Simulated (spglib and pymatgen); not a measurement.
The cell below is in an arbitrary setting: basis, origin, orientation and order of atoms are not standard.

```
CELL_PARAMETERS angstrom
     -2.29444     5.41109     0.00000
      0.00000   -10.82218     0.00000
      2.29444     5.41109     7.72225
ATOMIC_POSITIONS crystal
  Au 0.59699 0.03771 0.51009
  Au 0.09699 0.11559 0.01009
  In 0.89697 0.49250 0.81007
  In 0.79701 0.66080 0.71011
  In 0.29701 0.89254 0.21011
  In 0.39697 0.26076 0.31007
  Yb 0.59699 0.75080 0.51009
  Yb 0.09699 0.40250 0.01009
```

Reduce this cell to its standard setting and name the space group.

Orthorhombic, point group mmm, Pearson symbol oS16; the primitive cell holds 8 atoms. Sites, in one of the equivalent choices of origin:

Space group Cmcm (No. 63); a = 4.5889 Å, b = 10.8222 Å, c = 7.7222 Å, α = 90.00°, β = 90.00°, γ = 90.00°

```csv
atom,site,symmetry,x,y,z
Yb,4c,m2m,0.0000,0.0758,0.7500
In,8f,m..,0.0000,0.6341,0.0500
Au,4c,m2m,0.0000,0.2111,0.2500
```

The structure is the DFT-relaxed one (GGA, GGA+U or r2SCAN) of Materials Project entry mp-20746. Analysis: spglib and pymatgen, 0.01 Å.
